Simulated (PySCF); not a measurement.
Gas-phase reaction: 2 CO + 4 C3H7 (i-propyl) = 2 HCHO (formaldehyde) + 3 C4H8 (isobutene)

Computed with PySCF and rigid-rotor harmonic-oscillator thermochemistry at 1 bar. The comparison is the NASA 1993 polynomial table, which mixes measured and estimated data. † marks an energy on the PBE0/def2-TZVP geometry and frequencies. MP2 and CCSD(T) freeze the core. Open shells (unrestricted): C3H7 (i-propyl) (multiplicity 2); the rest are closed-shell singlets. MP2 isn't extrapolated to the basis-set limit; its ΔH°(298 K) is -379.5 kJ in def2-SVP and -423.3 kJ in def2-TZVPP. CCSD(T) isn't extrapolated to the basis-set limit. The harmonic model lacks anharmonicity and excited electronic states, which grow with temperature; levels with a mode under 35 cm⁻¹ are left out. Internal rotation in C3H7 (i-propyl), C4H8 (isobutene) is treated as a harmonic vibration of one conformer, which makes the entropy rough. The table's entry may be an old estimate for C3H7 (i-propyl) (not checked at source).

ΔH° and ΔS° at 298 K: table -421 kJ, -236 J/K; CCSD(T)/def2-SVP† -356 kJ, -265 J/K; MP2/def2-SVP† -379 kJ, -265 J/K; MP2/def2-TZVPP† -423 kJ, -265 J/K.

**Question.** With the heat capacities included, give log10 K at 500, 1400, 1600, 1800, 2500 K for each.

**Answer.** 
```
T (K)  table  CCSD(T)/def2-SVP†  MP2/def2-SVP†  MP2/def2-TZVPP†
-----  -----  -----------------  -------------  ---------------
500     31.7               23.2           25.7             30.3
1400     4.0               -1.1           -0.2              1.4
1600     2.1               -2.8           -2.0             -0.6
1800     0.7               -4.1           -3.4             -2.1
2500    -2.4               -7.0           -6.5             -5.6
```
Ten kJ in ΔG° is worth 1.04 decades in K at 500 K and 0.21 at 2500 K. Holding ΔH° and ΔS° at their 298 K values would give -3.5 (table), -6.4 (CCSD(T)/def2-SVP†), -5.9 (MP2/def2-SVP†) at 2500 K.
